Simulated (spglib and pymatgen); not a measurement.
```cif
data_Nd8O8Sb4
_chemical_formula_sum 'Nd8 Sb4 O8'
_space_group_name_H-M_alt 'Pmmn :1'
_space_group_IT_number 59
_space_group_name_Hall 'P 2 2ab -1ab'
_cell_length_a 4.07182
_cell_length_b 13.83947
_cell_length_c 7.86886
_cell_angle_alpha 90.000
_cell_angle_beta 90.000
_cell_angle_gamma 90.000
loop_
_space_group_symop_operation_xyz
  'x, y, z'
  '-x, -y, z'
  'x+1/2, -y+1/2, -z'
  '-x+1/2, y+1/2, -z'
  '-x+1/2, -y+1/2, -z'
  'x+1/2, y+1/2, -z'
  '-x, y, z'
  'x, -y, z'
loop_
_atom_site_label
_atom_site_type_symbol
_atom_site_symmetry_multiplicity
_atom_site_Wyckoff_symbol
_atom_site_fract_x
_atom_site_fract_y
_atom_site_fract_z
_atom_site_occupancy
Nd1 Nd 4 e 0.50000 0.16219 0.12352 1
Nd2 Nd 4 e 0.00000 0.33422 0.37361 1
Sb1 Sb 2 a 0.00000 0.00000 0.84383 1
Sb2 Sb 2 a 0.00000 0.00000 0.40665 1
O1 O 4 e 0.00000 0.25145 0.62782 1
O2 O 4 e 0.00000 0.24476 0.12218 1
```

Question: List the strongest reflections for Fe Kα radiation (λ = 1.93735 Å).

Answer: Simulated powder pattern, Fe Kα, λ = 1.93735 Å (kinematic, ideal powder, no thermal factors, no anomalous dispersion; the 30 strongest lines at most, above 1 %, up to 2θ = 90°):

| 2θ (°) | I/Imax (%) | hkl |
|---|---|---|
| 16.09 | 5.6 | (020) |
| 16.28 | 1.0 | (011) |
| 29.66 | 1.3 | (012) |
| 37.00 | 100 | (130) |
| 37.76 | 92 | (032) |
| 40.04 | 65 | (102) |
| 44.16 | 1.0 | (013) |
| 46.53 | 1.0 | (023) |
| 49.66 | 19 | (060) |
| 52.50 | 2.9 | (142) |
| 52.83 | 1.1 | (113) |
| 56.82 | 18 | (200) |
| 59.00 | 13 | (004) |
| 65.62 | 44 | (162) |
| 70.26 | 32 | (232) |
| 71.72 | 26 | (134) |
| 78.78 | 11 | (260) |
| 80.66 | 8.3 | (064) |
| 84.65 | 10 | (190) |
| 85.12 | 9.6 | (092) |
| 86.43 | 9.6 | (204) |

Coordinates from mp-1105626 of the Materials Project (computed, not measured). Analysis: spglib and pymatgen, 0.01 Å.
